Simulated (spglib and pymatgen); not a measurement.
# BiPd in P6₃/mmc

Space group P6₃/mmc (No. 194); a = 4.281 Å, b = 4.281 Å, c = 5.698 Å, α = 90.00°, β = 90.00°, γ = 120.00°

```csv
atom,site,symmetry,x,y,z
Bi,2c,-6m2,0.3333,0.6667,0.2500
Pd,2a,-3m.,0.0000,0.0000,0.0000
```

Generate every atomic position in the conventional cell.

4 atoms, in fractional coordinates:

| atom | x | y | z |
|---|---|---|---|
| Bi | 0.3333 | 0.6667 | 0.2500 |
| Bi | 0.6667 | 0.3333 | 0.7500 |
| Pd | 0.0000 | 0.0000 | 0.0000 |
| Pd | 0.0000 | 0.0000 | 0.5000 |

Structure: Materials Project mp-1008488, relaxed with DFT. Worked out with spglib and pymatgen to 0.01 Å.
